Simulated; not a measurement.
# Ba2Ge (model cell, started as cuprite): a soft mode frozen in, part 2 of 3

Which phase does Ba2Ge (model cell, started as cuprite) fall into along its unstable mode, and how much energy does it gain?

DFT PBEsol, scalar-relativistic, plane waves, PAW.

So far, highest frequency on the path or at a solved wavevector (cm⁻¹): step 2 (response at finite wavevector) 155. Also lowest frequency on the path (cm⁻¹): step 2 -62.0.

The structure was built from a prototype and need not be the compound's stable phase.

### 5. Energy along the mode, all amplitudes (two of the runs are shown above)

An imaginary frequency means negative curvature, so the energy should fall and then rise again as anharmonic terms take over.

Numbers from this step:

| Quantity | Value |
| --- | --- |
| depth at the lowest point sampled | 69.95 meV/atom |
| largest atomic shift at that point | 0.6 Å |

Table of energy from the parent by largest atomic shift:

```csv
largest atomic shift (Å),energy from the parent (meV/atom)
0.000,0
0.040,-0.468
0.080,-1.86
0.140,-5.61
0.220,-13.4
0.320,-26.5
0.450,-46.9
0.600,-70.0
```

Displacement at unit largest shift by atom:

```csv
atom,x (Å),y (Å),z (Å),size
Ge1,0.000,0.000,0.000,0.000
Ge2,0.000,0.000,0.000,0.000
Ge3,0.000,0.000,0.000,0.000
Ge4,0.000,0.000,0.000,0.000
Ba5,0.000,-0.707,0.707,1.000
Ba6,0.000,0.707,-0.707,1.000
Ba7,0.000,0.707,0.707,1.000
Ba8,0.000,-0.707,-0.707,1.000
Ba9,0.000,-0.707,-0.707,1.000
Ba10,0.000,0.707,0.707,1.000
Ba11,0.000,0.707,-0.707,1.000
Ba12,0.000,-0.707,0.707,1.000
```

The lowest of the steps tried is the last one, at 0.6 Å, 70.0 meV/atom below the parent; the bottom of the well need not coincide with a step.

### 6. Relaxation from the frozen mode

Starting from the lowest point found, all atoms and the cell are let go, so that strain and other modes of the same symmetry can join in.

File input.yaml:

```yaml
crystal:
  lattice:
    - [7.1039125546, 7.1039125546, 0.0]
    - [7.1039125546, 0.0, 7.1039125546]
    - [7.1039125546, 0.0, -7.1039125546]
  atoms:
    - { symbol: Ge, position: [0.0, 0.0, 0.0] }
    - { symbol: Ge, position: [0.0, 0.5, 0.5] }
    - { symbol: Ge, position: [0.5, 0.25, 0.75] }
    - { symbol: Ge, position: [0.5, 0.75, 0.25] }
    - { symbol: Ba, position: [0.1902774083, 0.1847225917, 0.875] }
    - { symbol: Ba, position: [0.3097225917, 0.5652774083, 0.375] }
    - { symbol: Ba, position: [0.8097225917, 0.125, 0.8152774083] }
    - { symbol: Ba, position: [0.6902774083, 0.625, 0.4347225917] }
    - { symbol: Ba, position: [0.1902774083, 0.625, 0.9347225917] }
    - { symbol: Ba, position: [0.3097225917, 0.125, 0.3152774083] }
    - { symbol: Ba, position: [0.8097225917, 0.0652774083, 0.375] }
    - { symbol: Ba, position: [0.6902774083, 0.6847225917, 0.875] }
kpoints:
  mp_grid: { grid: [6, 6, 6] }
hamiltonian:
  xc: pbesol
scf:
  occupations: { method: methfessel_paxton, width: 0.2 }
output:
  forces: true
  stress: true
  eigenvalues: true
relax:
  adjacent_minimum: "off"
  f_tol: 0.002
  max_steps: 120
  cell: { stress_tol: 0.03 }
```

The run is started by

```bash
$ dft run input.yaml --threads 8 --pin off --max-ram 14336MiB --backend cpu --events-out ev --progress --plain --runs-dir out
```

Numbers of over 12 decimals in the logs are rounded to 6 here.

The program printed:

```text
[...]
Crystal: 12 atoms, lattice volume = 717.006 Å³
Basis set: ecut = 420 eV, 14067 PW (Γ), exchange–correlation on 144×144×144 points (8 copies of the dense FFT grid, shifted against one another)
Bands: 82, of which v1, the nominal top of the filled ones, is band 68 counted from 1 (67 counted from 0)
Symmetry: 16 space group operations
[...]
k-points: 30 of 216
[...]
SCF iter   1: F=—  HF=-63914.175054 eV  |F-HF|=—  |Δ(HF+E_count)|=         —  Δρ=1.94e-3  dr2=6.29e-2  ethr=1.77e-3  ⟨swp⟩=10.0  Hψ=11469  notcnv=0
[...]
SCF iter   9: F=-63914.168417 eV  HF=-63914.168417 eV  |F-HF|=2.53e-9  |Δ(HF+E_count)|=   2.34e-8  S|Δr|=    0.00e0  Δρ=1.01e-6  dr2=1.87e-8  ethr=7.35e-11  ⟨swp⟩=12.4  Hψ=12532  notcnv=0
SCF 1 converged in 9 iterations: F = -63914.168417 eV  dr2 = 1.87e-8
[...]
relax step   1: F+E_penalty+E_count = -63914.16841656 eV  Δ(F+E_penalty+E_count) = +0.000e0 eV  max|allowed force component| = 1.488e-1 eV/Å  Δτ_max = 0.0000 Å  P = -0.877 GPa  Ω = 717.006 Å³  (9 SCF iters, dr2 threshold 1.00e-7 eV, accepted)
Crystal: 12 atoms, lattice volume = 674.980 Å³
Basis set: ecut = 420 eV, 13259 PW (Γ), exchange–correlation on 144×144×144 points (8 copies of the dense FFT grid, shifted against one another)
[...]
SCF iter   8: F=-63914.706439 eV  HF=-63914.706439 eV  |F-HF|=1.94e-8  |Δ(HF+E_count)|=   5.03e-7  S|Δr|=    0.00e0  Δρ=3.06e-6  dr2=2.36e-7  ethr=8.82e-10  ⟨swp⟩=9.1  Hψ=12280  notcnv=0
SCF 2 converged in 8 iterations: F = -63914.706439 eV  dr2 = 2.36e-7
[...]
relax step   2: F+E_penalty+E_count = -63914.70643890 eV  Δ(F+E_penalty+E_count) = -5.380e-1 eV  max|allowed force component| = 1.576e-1 eV/Å  Δτ_max = 0.1944 Å  P = -0.561 GPa  Ω = 674.980 Å³  energy of the carried Pulay correction = +8.377e-4 eV  (8 SCF iters, dr2 threshold 1.20e-6 eV, accepted)
Crystal: 12 atoms, lattice volume = 639.363 Å³
Basis set: ecut = 420 eV, 12511 PW (Γ), exchange–correlation on 144×144×144 points (8 copies of the dense FFT grid, shifted against one another)
[...]
SCF iter   8: F=-63915.284038 eV  HF=-63915.284038 eV  |F-HF|=1.54e-8  |Δ(HF+E_count)|=   6.93e-7  S|Δr|=    0.00e0  Δρ=3.89e-6  dr2=3.23e-7  ethr=8.82e-10  ⟨swp⟩=9.5  Hψ=13565  notcnv=0
SCF 3 converged in 8 iterations: F = -63915.284038 eV  dr2 = 3.23e-7
relax step   3: F+E_penalty+E_count = -63915.28403765 eV  Δ(F+E_penalty+E_count) = -5.776e-1 eV  max|allowed force component| = 1.964e-1 eV/Å  Δτ_max = 0.1953 Å  P = -0.287 GPa  Ω = 639.363 Å³  energy of the carried Pulay correction = +1.588e-3 eV  (8 SCF iters, dr2 threshold 1.20e-6 eV, accepted)
[... from here on, the SCF cycles and remarks between the steps are left out ...]
relax step   4: F+E_penalty+E_count = -63916.03775253 eV  Δ(F+E_penalty+E_count) = -7.537e-1 eV  max|allowed force component| = 2.651e-1 eV/Å  Δτ_max = 0.1952 Å  P = -0.156 GPa  Ω = 610.577 Å³  energy of the carried Pulay correction = +2.225e-3 eV  (8 SCF iters, dr2 threshold 1.20e-6 eV, accepted)
relax step   5: F+E_penalty+E_count = -63916.98624471 eV  Δ(F+E_penalty+E_count) = -9.485e-1 eV  max|allowed force component| = 3.315e-1 eV/Å  Δτ_max = 0.1952 Å  P = -0.143 GPa  Ω = 584.494 Å³  energy of the carried Pulay correction = +2.826e-3 eV  (8 SCF iters, dr2 threshold 1.20e-6 eV, accepted)
relax step   6: F+E_penalty+E_count = -63918.00473107 eV  Δ(F+E_penalty+E_count) = -1.018e0 eV  max|allowed force component| = 3.652e-1 eV/Å  Δτ_max = 0.1951 Å  P = -0.175 GPa  Ω = 559.309 Å³  energy of the carried Pulay correction = +3.429e-3 eV  (8 SCF iters, dr2 threshold 1.20e-6 eV, accepted)
relax step   7: F+E_penalty+E_count = -63918.95209177 eV  Δ(F+E_penalty+E_count) = -9.474e-1 eV  max|allowed force component| = 3.492e-1 eV/Å  Δτ_max = 0.1950 Å  P = -0.148 GPa  Ω = 534.165 Å³  energy of the carried Pulay correction = +4.056e-3 eV  (8 SCF iters, dr2 threshold 1.20e-6 eV, accepted)
relax step   8: F+E_penalty+E_count = -63919.70649544 eV  Δ(F+E_penalty+E_count) = -7.544e-1 eV  max|allowed force component| = 2.831e-1 eV/Å  Δτ_max = 0.1950 Å  P = -0.300 GPa  Ω = 517.215 Å³  energy of the carried Pulay correction = +4.494e-3 eV  (8 SCF iters, dr2 threshold 1.20e-6 eV, accepted)
relax step   9: F+E_penalty+E_count = -63920.25564256 eV  Δ(F+E_penalty+E_count) = -5.491e-1 eV  max|allowed force component| = 2.143e-1 eV/Å  Δτ_max = 0.1950 Å  P = +0.137 GPa  Ω = 491.471 Å³  energy of the carried Pulay correction = +5.181e-3 eV  (8 SCF iters, dr2 threshold 1.20e-6 eV, accepted)
relax step  10: F+E_penalty+E_count = -63920.52292043 eV  Δ(F+E_penalty+E_count) = -2.673e-1 eV  max|allowed force component| = 9.055e-2 eV/Å  Δτ_max = 0.2000 Å  P = +0.126 GPa  Ω = 483.706 Å³  energy of the carried Pulay correction = +5.394e-3 eV  (7 SCF iters, dr2 threshold 1.20e-6 eV, accepted)
relax step  11: F+E_penalty+E_count = -63920.59451986 eV  Δ(F+E_penalty+E_count) = -7.160e-2 eV  max|allowed force component| = 1.235e-2 eV/Å  Δτ_max = 0.1307 Å  P = +0.026 GPa  Ω = 483.984 Å³  energy of the carried Pulay correction = +5.386e-3 eV  (7 SCF iters, dr2 threshold 7.70e-7 eV, accepted)
relax step  12: F+E_penalty+E_count = -63920.59572519 eV  Δ(F+E_penalty+E_count) = -1.205e-3 eV  max|allowed force component| = 1.537e-3 eV/Å  Δτ_max = 0.0182 Å  P = -0.003 GPa  Ω = 484.550 Å³  energy of the carried Pulay correction = +5.371e-3 eV  (7 SCF iters, dr2 threshold 9.53e-9 eV, accepted)
relax step  13: F+E_penalty+E_count = -63920.59574608 eV  Δ(F+E_penalty+E_count) = -2.089e-5 eV  max|allowed force component| = 1.135e-4 eV/Å  Δτ_max = 0.0028 Å  P = +0.007 GPa  Ω = 484.345 Å³  energy of the carried Pulay correction = +5.376e-3 eV  (8 SCF iters, accepted)
relax step  14: F+E_penalty+E_count = -63920.59462380 eV  Δ(F+E_penalty+E_count) = +1.122e-3 eV  max|allowed force component| = 1.133e-4 eV/Å  Δτ_max = 0.0000 Å  P = +0.016 GPa  Ω = 484.345 Å³  stress off target by 3.82e-2 GPa  SCF on the basis re-selected at this cell (its energy is not comparable with the rows above)  (10 SCF iters)
relax step  15: F+E_penalty+E_count = -63920.59466082 eV  Δ(F+E_penalty+E_count) = -3.701e-5 eV  max|allowed force component| = 1.535e-5 eV/Å  Δτ_max = 0.0002 Å  P = +0.000 GPa  Ω = 484.680 Å³  energy of the carried Pulay correction = -9.984e-6 eV  (6 SCF iters, dr2 threshold 3.66e-9 eV, accepted)
[...]
SCF iter   7: F=-63920.594671 eV  HF=-63920.594671 eV  |F-HF|=0.00e0  |Δ(HF+E_count)|=  3.64e-11  S|Δr|=    0.00e0  Δρ=5.81e-8  dr2=3.43e-11  ethr=1.00e-12  ⟨swp⟩=4.9  Hψ=9606  notcnv=0
SCF 16 converged in 7 iterations: F = -63920.594671 eV  dr2 = 3.43e-11
relax step  16: F+E_penalty+E_count = -63920.59467087 eV  Δ(F+E_penalty+E_count) = -1.005e-5 eV  max|allowed force component| = 1.543e-5 eV/Å  Δτ_max = 0.0000 Å  P = +0.000 GPa  Ω = 484.680 Å³  stress off target by 1.68e-3 GPa  SCF on the basis re-selected at this cell (its energy is not comparable with the rows above)  (7 SCF iters)
basis re-selected at this cell: Δ(F+E_penalty+E_count) = -1.005e-5 eV, ΔP = +0.000 GPa vs the last step (what re-selecting the basis moved, of the pressure what is left beyond the Pulay correction that the steps carried, after the strain that the cell walked since its last selection, with what the two solves' SCF thresholds leave and, on support functions, any second-order correction that the steps lacked; it is no m [...]
SCF converged after 7 iterations
[...]
Free energy (F): -63920.594671 eV
[...]
Internal energy: -63920.639863 eV  (E = F + TS)
E sigma→0 (E₀):  -63920.605969 eV
Entropy (-TS):   0.045192 eV (3.766 meV/atom)
Fermi energy:    7.544570 eV
[...]
--- Forces (eV/Å), atoms counted from 1 ---
  atom   1  Ge     0.00000000    -0.00000000    -0.00000000
  atom   2  Ge     0.00000000     0.00000000     0.00000000
  atom   3  Ge     0.00000000     0.00000000    -0.00000000
  atom   4  Ge     0.00000000    -0.00000000     0.00000000
  atom   5  Ba     0.00000000     0.00001543    -0.00001543
  atom   6  Ba     0.00000000    -0.00001543     0.00001543
  atom   7  Ba     0.00000000    -0.00001543    -0.00001543
  atom   8  Ba    -0.00000000     0.00001543     0.00001543
  atom   9  Ba     0.00000000     0.00001543     0.00001543
  atom  10  Ba    -0.00000000    -0.00001543    -0.00001543
  atom  11  Ba    -0.00000000    -0.00001543     0.00001543
  atom  12  Ba    -0.00000000     0.00001543    -0.00001543
  max |Σ_I F_I| component: 3.47e-18 eV/Å
--- Stress (GPa, compression-positive) ---
        0.001680      -0.000000       0.000000
       -0.000000      -0.000442       0.000000
        0.000000       0.000000      -0.000442
  P = ⅓ Tr σ = 0.0003 GPa (0.003 kbar)
--- Band table (eV; the first three rows and the last of 30) ---
  k-point 0: bands = [... 64 lower, 7.2558, 7.2558, 7.5111, 7.5885, 7.5885, 7.7373, 7.8779, 7.8779, ... 10 higher]
  k-point 1: bands = [... 64 lower, 7.2713, 7.2725, 7.3635, 7.4155, 7.7005, 7.7441, 7.8202, 7.9922, ... 10 higher]
  k-point 2: bands = [... 64 lower, 6.9702, 7.0600, 7.1594, 7.3032, 7.6708, 7.8155, 8.0291, 8.1593, ... 10 higher]
  k-point 29: bands = [... 64 lower, 7.5120, 7.5120, 7.5879, 7.5879, 7.5884, 7.5884, 8.2541, 8.2541, ... 10 higher]
--- Relaxed structure (14 steps of the walk, 14 accepted, 2 SCFs on fresh bases) ---
  F+E_penalty+E_count = -63920.59467087 eV   max|allowed force component| = 1.543e-5 eV/Å   (the final SCF, on the basis selected at the relaxed cell)
  cell:  # Å, volume = 484.6804 Å³
    - [7.856312, 5.553968, 0]
    - [7.856312, 0, 5.553968]
    - [7.856312, 0, -5.553968]
  atoms:
    - { symbol: Ge, position: [1.1389299417732835e-18, -1.2207249522482069e-18, 0] }
    - { symbol: Ge, position: [1.1389299417732837e-18, 0.500000, 0.500000] }
    - { symbol: Ge, position: [0.5, 0.25, 0.75] }
    - { symbol: Ge, position: [0.5, 0.75, 0.25] }
    - { symbol: Ba, position: [-2.596059985226085e-6, 0.375003, 0.875000] }
    - { symbol: Ba, position: [0.500003, 0.374997, 0.375] }
    - { symbol: Ba, position: [1.000003, 0.125000, 0.624997] }
    - { symbol: Ba, position: [0.499997, 0.625000, 0.625003] }
    - { symbol: Ba, position: [-2.5960599852104564e-6, 0.625000, 1.125003] }
    - { symbol: Ba, position: [0.500003, 0.125000, 0.124997] }
    - { symbol: Ba, position: [1.000003, -0.125003, 0.375] }
    - { symbol: Ba, position: [0.499997, 0.875003, 0.875000] }
```

Run time: 4.2 min. Hardware: 8 threads of Arm Neoverse V2, shared host; peak memory 3.6 GiB.

Relaxation path:

```csv
step,energy less that of the first step (eV),largest force component (eV/Å),pressure (GPa),volume (Å³)
1,0.0000,0.1488,-0.88,717.01
2,-0.5380,0.1576,-0.56,674.98
3,-1.1156,0.1964,-0.29,639.36
4,-1.8693,0.2651,-0.16,610.58
5,-2.8178,0.3315,-0.14,584.49
6,-3.8363,0.3652,-0.18,559.31
7,-4.7837,0.3492,-0.15,534.16
8,-5.5381,0.2831,-0.30,517.22
9,-6.0872,0.2143,0.14,491.47
10,-6.3545,0.0906,0.13,483.71
11,-6.4261,0.0123,0.03,483.98
12,-6.4273,0.0015,0.00,484.55
13,-6.4273,0.0001,0.01,484.34
14*,-6.4262,0.0001,0.02,484.34
15,-6.4262,0.0000,0.00,484.68
16*,-6.4263,0.0000,0.00,484.68
```

Relaxation steps marked * repeat the geometry before them on a plane-wave basis chosen anew for their cell, so energy and pressure can jump there.

The run keeps the 16 symmetry operations that it works with, so distortions that break them were not tested.

```csv
cell as run,before,after,change
a (Å),10.046,9.621,-4.2 %
b (Å),10.046,9.621,-4.2 %
c (Å),10.046,9.621,-4.2 %
α (°),90.00,70.52,-21.6 %
β (°),60.00,48.18,-19.7 %
γ (°),60.00,48.18,-19.7 %
volume (Å³/atom),59.75,40.39,-32.4 %
```

The atoms that moved most (Å, as changes of fractional coordinates times the final cell):

```csv
atom,dx,dy,dz,length
Ba6,0.000,1.057,-1.057,1.495
Ba9,0.000,-1.057,-1.057,1.495
Ba11,0.000,1.057,-1.057,1.495
Ba5,0.000,-1.057,1.057,1.495
Ba12,0.000,-1.057,1.057,1.495
Ba10,0.000,1.057,1.057,1.495
Ba7,0.000,1.057,1.057,1.495
Ba8,0.000,-1.057,-1.057,1.495
```

The relaxed structure:

```
Ge Ba
1.0
     7.85631    5.55397    0.00000
     7.85631    0.00000    5.55397
     7.85631    0.00000   -5.55397
Ge Ba
4 8
Cartesian
  0.0000 0.0000 0.0000
  7.8563 0.0000 0.0000
  11.7845 2.7770 -2.7770
  11.7845 2.7770 2.7770
  9.8204 0.0000 -2.7770
  9.8204 2.7770 0.0000
  13.7485 5.5540 -2.7770
  13.7485 2.7770 0.0000
  13.7485 0.0000 -2.7770
  5.8922 2.7770 0.0000
  9.8204 5.5540 -2.7770
  17.6767 2.7770 0.0000
```

Numbers from this step:

```yaml
pressure: 2.66e-4 GPa
volume_per_atom: 40.39 Å³
```

The distorted start has space group I4_1/acd; the relaxation ends in Fm-3m.

### 7. The new phase in its own primitive cell

The relaxed structure is symmetrised, reduced to its primitive cell and relaxed tightly, as its phonons need.

System of this step: Ba2Ge (model cell, started as cuprite). The structure is cubic, space group Fm-3m (No. 225). Conventional cell: a = 7.855 Å, b = 7.855 Å, c = 7.855 Å, α = 90.00°, β = 90.00°, γ = 90.00°. Nearest to Ge lie 8 Ba at 3.40 Å. Nearest to Ba lie 4 Ge at 3.40 Å. Farther neighbours are not listed.

input.yaml, the sections that differ from step 6:

```yaml
crystal:
  lattice:
    - [0.0, 3.9275510442, 3.9275510442]
    - [3.9275510442, 0.0, 3.9275510442]
    - [3.9275510442, 3.9275510442, 0.0]
  atoms:
    - { symbol: Ge, position: [0.0, 0.0, 0.0] }
    - { symbol: Ba, position: [0.25, 0.25, 0.25] }
    - { symbol: Ba, position: [0.75, 0.75, 0.75] }
kpoints:
  mp_grid: { grid: [10, 10, 10] }
relax:
  adjacent_minimum: "off"
  f_tol: 0.001
  max_steps: 60
  cell: { stress_tol: 0.01 }
# hamiltonian, scf, output: as in step 6
```

The program printed:

```text
[...]
Crystal: 3 atoms, lattice volume = 121.170 Å³
Basis set: ecut = 420 eV, 2421 PW (Γ), exchange–correlation on 80×80×80 points (8 copies of the dense FFT grid, shifted against one another)
Bands: 21, of which v1, the nominal top of the filled ones, is band 17 counted from 1 (16 counted from 0)
Symmetry: 48 space group operations
[...]
k-points: 47 of 1000
[...]
--- Relaxed structure (1 steps of the walk, 1 accepted, 1 SCFs on fresh bases) ---
[...]
cell:  # Å, volume = 121.1701 Å³
    - [0.0, 3.9275510442, 3.9275510442]
    - [3.9275510442, 0.0, 3.9275510442]
    - [3.9275510442, 3.9275510442, 0.0]
  atoms:
    - { symbol: Ge, position: [0.0, 0.0, 0.0] }
    - { symbol: Ba, position: [0.25, 0.25, 0.25] }
    - { symbol: Ba, position: [0.750000, 0.750000, 0.750000] }
[key lines of the parts left out:]
SCF converged after 8 iterations
Free energy (F): -15980.148963 eV
Fermi energy:    7.543290 eV
P = ⅓ Tr σ = -0.0026 GPa (-0.026 kbar)
```

Wall time 2.1 s (8 threads); peak memory 0.57 GiB; 14 s of CPU time.

(Part 2 of 3 ends here.)

[Logs are printed without paths, hosts, clocks, repeated set-up lines and the standing remarks that a program may print on its own settings, such as how far it seeks lower states.]

[Hosts, paths, dates, database ids (printed as entryN), source tags and the programs' standing remarks are cut or masked in the printed files.]
